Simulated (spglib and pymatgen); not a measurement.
Space group P2₁3 (No. 198); a = b = c = 6.5223 Å, α = β = γ = 90.00°

```csv
atom,site,symmetry,x,y,z
Ba,4a,.3.,0.1279,0.1279,0.1279
P,4a,.3.,0.8465,0.8465,0.8465
Ir,4a,.3.,0.4031,0.4031,0.4031
```

**Question.** Can this crystal be polar, piezoelectric or chiral, and how many independent tensor components has it?

**Answer.** 
- Point group: 23
- Centre of inversion: no
- Chiral (Sohncke) group: yes
- Spontaneous polarisation: forbidden
- Dielectric tensor: 1 independent; non-zero ε11, ε22, ε33
- Piezoelectric tensor: 1 independent; non-zero d14, d25, d36
- Elastic tensor: 3 independent; non-zero C11, C12, C13, C22, C23, C33, C44, C55, C66

(Cartesian frame: a along x, b in the xy plane; Voigt indices.)

Coordinates from mp-9078 of the Materials Project (computed, not measured). Analysis: spglib and pymatgen, 0.01 Å.
